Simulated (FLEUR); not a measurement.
**A self-consistent single point of CaSe (F-43m, 2 atoms in the cell) with FLEUR**

Computed with FLEUR with PBE, all-electron FLAPW (FLEUR), scalar-relativistic valence.

Input as run:

Input of the input generator:

```
scf CaSe
&input film=f /
0.0000000000 0.7071067812 0.7071067812
0.7071067812 0.0000000000 0.7071067812
0.7071067812 0.7071067812 0.0000000000
8.4911307156
1.0 1.0 1.0

2
34 0.2500000000 0.2500000000 0.2500000000
20 0.0000000000 0.0000000000 0.0000000000

&comp jspins=1 /
&kpt div1=5 div2=5 div3=5 /
&end /
```

```xml
<?xml version="1.0" encoding="UTF-8" standalone="no"?>
<fleurInput fleurInputVersion="0.39">
   <comment>
      scf CaSe                                                                                            
   </comment>
   <calculationSetup>
      <cutoffs Kmax="4.2" Gmax="16.8" GmaxXC="16.8" numbands="0"/>
      <scfLoop itmax="100" minDistance="0.00001" maxIterBroyd="25" imix="Anderson" alpha="0.05" precondParam="0.0" spinf="2.0"/>
      <coreElectrons ctail="T" frcor="F" kcrel="0" coretail_lmax="0"/>
      <xcFunctional name="pbe" relativisticCorrections="F"/>
      <magnetism jspins="1"/>
      <soc l_soc="F" theta="0.0" phi="0.0" spav="F"/>
      <expertModes spex="0" secvar="F"/>
      <geometryOptimization l_f="T" forcealpha="1.0" forcemix="BFGS" epsdisp="0.00001" epsforce="0.00001"/>
      <ldaU l_linMix="F" mixParam="0.05" spinf="1.0"/>
   </calculationSetup>
   <cell>
      <bzIntegration valenceElectrons="26.0" mode="gauss" fermiSmearingEnergy="0.00734986">
         <kPointListSelection listName="default-1"/>
         <!-- k-points included here -->
         <xi:include xmlns:xi="http://www.w3.org/2001/XInclude" href="kpts.xml"> </xi:include>
      </bzIntegration>
      <!-- symmetry operations included here -->
      <xi:include xmlns:xi="http://www.w3.org/2001/XInclude" href="sym.xml"> </xi:include>
      <bulkLattice scale="1.0">
         <bravaisMatrix>
            <row-1>    0.0000000000000000     6.0041361090563692     6.0041361090563692</row-1>
            <row-2>    6.0041361090563692     0.0000000000000000     6.0041361090563692</row-2>
            <row-3>    6.0041361090563692     6.0041361090563692     0.0000000000000000</row-3>
         </bravaisMatrix>
      </bulkLattice>
   </cell>
   <atomSpecies>
      <species name="Selenium (Se)" element="Se" atomicNumber="34">
         <mtSphere radius="2.42" gridPoints="837" logIncrement="0.015"/>
         <atomicCutoffs lmax="10" lnonsphr="8"/>
         <electronConfig flipSpins="F">
            <coreConfig>(1s1/2) (2s1/2) (2p1/2) (2p3/2) (3s1/2) (3p1/2) (3p3/2)</coreConfig>
            <valenceConfig>(4s1/2) (3d3/2) (3d5/2) (4p1/2) (4p3/2)</valenceConfig>
            <stateOccupation state="(4p1/2)" spinUp="0.6666666666667" spinDown="0.6666666666667"/>
            <stateOccupation state="(4p3/2)" spinUp="1.3333333333333" spinDown="1.3333333333333"/>
         </electronConfig>
         <energyParameters s="4" p="4" d="3" f="4"/>
         <lo type="HELO" l="2" n="4" eDeriv="0"/>
      </species>
      <species name="Calcium (Ca)" element="Ca" atomicNumber="20">
         <mtSphere radius="2.42" gridPoints="837" logIncrement="0.014"/>
         <atomicCutoffs lmax="10" lnonsphr="8"/>
         <electronConfig flipSpins="F">
            <coreConfig>(1s1/2) (2s1/2) (2p1/2) (2p3/2)</coreConfig>
            <valenceConfig>(3s1/2) (3p1/2) (3p3/2) (4s1/2)</valenceConfig>
         </electronConfig>
         <energyParameters s="4" p="4" d="3" f="4"/>
         <lo type="SCLO" l="0" n="3" eDeriv="0"/>
         <lo type="SCLO" l="1" n="3" eDeriv="0"/>
      </species>
   </atomSpecies>
   <atomGroups>
      <atomGroup species="Selenium (Se)">
         <relPos label="                   1">1.000/4.000 1.000/4.000 1.000/4.000</relPos>
         <force calculate="T" relaxXYZ="TTT"/>
      </atomGroup>
      <atomGroup species="Calcium (Ca)">
         <relPos label="                   2">.0000000000 .0000000000 .0000000000</relPos>
         <force calculate="T" relaxXYZ="TTT"/>
      </atomGroup>
   </atomGroups>
   <output dos="F" band="F" slice="F">
      <checks vchk="F" cdinf="F"/>
      <bandDOS minEnergy="-.5*Htr" maxEnergy="0.5*Htr" sigma="0.015" storeEVData="T"/>
      <vacuumDOS vacdos="F" integ="F" star="F" nstars="0" locx1="0.0" locy1="0.0" locx2="0.0" locy2="0.0" nstm="0" tworkf="0.0"/>
      <unfoldingBand unfoldBand="F" supercellX="1" supercellY="1" supercellZ="1"/>
      <plotting iplot="0" polar="F">
         <plot TwoD="T" vec1="  1.0  0.0  0.0" vec2="  0.0  1.0  0.0" vec3="  0.0  0.0  1.0" zero="  0.0  0.0  0.0" file="plot"/>
      </plotting>
      <chargeDensitySlicing numkpt="0" minEigenval="0.0" maxEigenval="0.0" nnne="0" pallst="F"/>
      <specialOutput eonly="F"/>
      <magneticCircularDichroism mcd="F" energyLo="-10.0" energyUp="0.0"/>
   </output>
  <!-- We include the file relax.xml here to enable relaxations (see documentation) -->
  <xi:include xmlns:xi="http://www.w3.org/2001/XInclude" href="relax.xml"> <xi:fallback/> </xi:include>
</fleurInput>
```

The program printed (abridged):

```
      Welcome to FLEUR        (www.flapw.de)
      MaX-Release 8.1          (www.max-centre.eu)

 ========== k-point set info ==========
 Selected k-point list: default-1
 k-point list type: mesh
 5 x 5 x 5
 Number of k points: 14

 ------------Calculation Setup---------------------------
           1           2           7          14
 Number of basis functions:          572
 Iteration:     1   Distance:       5.07172961 me/bohr^3
 Iteration:     2   Distance:       4.65438081 me/bohr^3
 Iteration:     3   Distance:       2.37176351 me/bohr^3
 Iteration:     4   Distance:       1.05032324 me/bohr^3
 Iteration:     5   Distance:       0.90077277 me/bohr^3
 Iteration:     6   Distance:       0.14665955 me/bohr^3
   [... 5 lines left out ...]
 Iteration:    12   Distance:       0.00139474 me/bohr^3
 Iteration:    13   Distance:       0.00021072 me/bohr^3
 Iteration:    14   Distance:       0.00021226 me/bohr^3
 Iteration:    15   Distance:       0.00002310 me/bohr^3
 Iteration:    16   Distance:       0.00000295 me/bohr^3

 Run finished successfully
 Stop message:
   Structural relaxation: Done

[file out, last iteration]
             iter=     17
          p o t e n t i a l   g e n e r a t o r
[...]
          integral of pseudo charge density inside the slab=        0.000000   0.000000
     coulomb potential in the interstitial region:
          density-coulomb potential integrals
          total density-coulomb potenti    -4816.6781379653
          density-effective potential integrals for spin  1
          total density-effective poten   -4.9781995478E+03
          charge density-energy density integrals
          total charge density-energy d   -1.2430987703E+02
 Updated energy parameters for spin:           1
  Atom    1 4s branch from -7.46 to  0.15 htr. ; e_l = -0.3107
  Atom    1 4p branch from -5.23 to  0.80 htr. ; e_l =  0.0293
  Atom    1 3d branch from -9.99 to -1.56 htr. ; e_l = -1.5509
  Atom    1 4f branch from -9.99 to  2.84 htr. ; e_l =  0.4684
  Atom    1-4d branch from  1.44 to  1.44 htr. ; e_l(l  1.4416
  Atom    2 4s branch from -1.28 to  2.45 htr. ; e_l =  0.1205
  Atom    2 4p branch from -0.53 to  2.91 htr. ; e_l =  0.2241
  Atom    2 3d branch from -9.99 to  0.63 htr. ; e_l =  0.2450
  Atom    2 4f branch from -9.99 to  2.86 htr. ; e_l =  0.4844
  Atom    2 3s branch from-14.83 to -1.28 htr. ; e_l(l -1.3432
  Atom    2 3p branch from-11.90 to -0.53 htr. ; e_l(l -0.6478
[...]
 fermi energy and band-weighting factors:
at   0.00000   0.00000   0.40000   k-weight:    0.032000
   21 eigenvalues :
   -1.563964   -1.563956   -1.563956   -1.563804   -1.563804   -1.342749   -0.648424   -0.646277
   -0.646277   -0.293939    0.032908    0.077716    0.077716    0.277617    0.286448    0.286448
    0.313156    0.336969    0.336969    0.413705    0.478454
   [... 2 blocks of this kind left out ...]

[...]
FERMIE:
          first approx. to ef    (T=0)  :   0.078999 htr   (energy of the highest occ. eigenvalue)
          number of occ. states  (T=0)  :        182
          first approx. to seigv (T=0)  : -22.420045 htr
          sum of weights of occ. states :  13.000000
          sum of semicore charge        :   0.000000 e
          fermi energy=   0.10075 har   work function=  -2.74143 ev
          number of valence electrons=  25.99999
     band-weighting factor for spin=    1
     k-point=    1
      0.032 0.032 0.032 0.032 0.032 0.032 0.032 0.032 0.032 0.032 0.032 0.032 0.032 0.000 0.000 0.000
      0.000 0.000 0.000 0.000 0.000
     k-point=    2
      0.096 0.096 0.096 0.096 0.096 0.096 0.096 0.096 0.096 0.096 0.096 0.096 0.096 0.000 0.000 0.000
      0.000 0.000 0.000 0.000 0.000
     k-point=    3
      0.048 0.048 0.048 0.048 0.048 0.048 0.048 0.048 0.048 0.048 0.048 0.048 0.048 0.000 0.000 0.000
      0.000 0.000 0.000 0.000 0.000
     k-point=    4
      0.096 0.096 0.096 0.096 0.096 0.096 0.096 0.096 0.096 0.096 0.096 0.096 0.096 0.000 0.000 0.000
      0.000 0.000 0.000 0.000 0.000
     k-point=    5
      0.096 0.096 0.096 0.096 0.096 0.096 0.096 0.096 0.096 0.096 0.096 0.096 0.096 0.000 0.000 0.000
      0.000 0.000 0.000 0.000 0.000
     k-point=    6
      0.096 0.096 0.096 0.096 0.096 0.096 0.096 0.096 0.096 0.096 0.096 0.096 0.096 0.000 0.000 0.000
      0.000 0.000 0.000 0.000 0.000
     k-point=    7
      0.192 0.192 0.192 0.192 0.192 0.192 0.192 0.192 0.192 0.192 0.192 0.192 0.192 0.000 0.000 0.000
      0.000 0.000 0.000 0.000 0.000
     k-point=    8
      0.032 0.032 0.032 0.032 0.032 0.032 0.032 0.032 0.032 0.032 0.032 0.032 0.032 0.000 0.000 0.000
      0.000 0.000 0.000 0.000 0.000
     k-point=    9
      0.096 0.096 0.096 0.096 0.096 0.096 0.096 0.096 0.096 0.096 0.096 0.096 0.096 0.000 0.000 0.000
      0.000 0.000 0.000 0.000 0.000
     k-point=   10
      0.032 0.032 0.032 0.032 0.032 0.032 0.032 0.032 0.032 0.032 0.032 0.032 0.032 0.000 0.000 0.000
      0.000 0.000 0.000 0.000 0.000
     k-point=   11
      0.048 0.048 0.048 0.048 0.048 0.048 0.048 0.048 0.048 0.048 0.048 0.048 0.048 0.000 0.000 0.000
      0.000 0.000 0.000 0.000 0.000
     k-point=   12
      0.032 0.032 0.032 0.032 0.032 0.032 0.032 0.032 0.032 0.032 0.032 0.032 0.032 0.000 0.000 0.000
      0.000 0.000 0.000 0.000 0.000
     k-point=   13
      0.096 0.096 0.096 0.096 0.096 0.096 0.096 0.096 0.096 0.096 0.096 0.096 0.096 0.000 0.000 0.000
      0.000 0.000 0.000 0.000 0.000
     k-point=   14
      0.008 0.008 0.008 0.008 0.008 0.008 0.008 0.008 0.008 0.008 0.008 0.008 0.008 0.000 0.000 0.000
      0.000 0.000 0.000 0.000 0.000
          sum of eigenvalues-correction=   -22.42005
          sum of weight                =    13.00000
          total moment                 =     0.00000
 Direct bandgap for spin            1 :   0.13463929450290840       Htr
 at k-point           14  with k-vector    0.0000000000000000        0.0000000000000000        0.0000000000000000
          valence density: spin= 1
[...]
     l-like charge
     atom     s        p        d        f        total
 -->  1    1.60516  3.10304 10.00083  0.00182   14.71193
 -->  2    2.06500  5.88704  0.28372  0.01113    8.24932
          total charge for spin  1=   25.999993
          interst. charge =       3.038740
          mt charge=             14.711930    8.249323
          total charge  =   25.999993
          z= 34.     r(1)=  0.866488E-05     dx= 0.015000     m.t.index= 837
               n    l     j    energy       weight
               1.   0.   0.5 -459.0121      2.0000
               2.   0.   0.5  -58.6477      2.0000
               2.   1.   0.5  -52.5711      2.0000
               2.   1.   1.5  -51.0364      4.0000
               3.   0.   0.5   -7.4551      2.0000
               3.   1.   0.5   -5.3774      2.0000
               3.   1.   1.5   -5.1616      4.0000
          atom type    1  (spin 1)
          kinetic energy=  0.227993937007E+04     sum of the eigenvalues= -0.139091893223E+04
          0.00005221  electrons lost from core.
          z= 20.     r(1)=  0.199909E-04     dx= 0.014000     m.t.index= 837
               n    l     j    energy       weight
               1.   0.   0.5 -144.7260      2.0000
               2.   0.   0.5  -14.8272      2.0000
               2.   1.   0.5  -11.9916      2.0000
               2.   1.   1.5  -11.8561      4.0000
          atom type    2  (spin 1)
          kinetic energy=  0.640948844261E+03     sum of the eigenvalues= -0.390513896195E+03
          0.00000002  electrons lost from core.
          total charge for spin  1=   53.999993
          interst. charge =       3.038792
          mt charge=             32.711878   18.249323
          total charge  =   53.999993
          zc=    54.000000     qfix=    1.000000
     t o t a l  e n e r g y
          sum of eigenvalues =             -1803.8528742670
          density-coulomb potential int    -4816.6781379653
          density-effective potential i    -4978.1995478048
          charge density-ex.-corr.energ     -124.3098770268
          el.-nucl. inter. diff. m.t.       2928.5856125495
          Madelung term for atom type:       -11.7672097378
          el.-nucl. inter. diff. m.t.        804.3094591010
          Madelung term for atom type:        -7.7987245478
 ---->    total energy=                    -3110.7632784077 htr
 ---->    (input%tkb*entropy) TS=              0.0000000000 htr
 ---->    free energy=                     -3110.7632784077 htr
      extrapolation for T->0
 ---->    total electron energy=           -3110.7632784077 htr
 ***** TOTAL FORCES ON ATOMS *****
 TOTAL FORCE FOR ATOM TYPE=  1  X=  3.002   Y=  3.002   Z=  3.002
                       FX_TOT= 0.000000 FY_TOT= 0.000000 FZ_TOT= 0.000000
 TOTAL FORCE FOR ATOM TYPE=  2  X=  0.000   Y=  0.000   Z=  0.000
                       FX_TOT= 0.000000 FY_TOT= 0.000000 FZ_TOT= 0.000000
 Structural relaxation: Done
```

The run converged in 16 iterations. FLEUR gives forces in its relaxation mode, with a further iteration, so its stop message speaks of a relaxation.

The starting cell was generated: these elements placed on a structure prototype, without a prior relaxation; it need not be a known phase or ordering of this composition. Its lattice was rescaled by a random factor within 2.5 % of one. Values depend on the basis (sphere radii, cutoffs, local orbitals), which need not be converged.

Cost on one core of a shared machine: roughly 60 s.
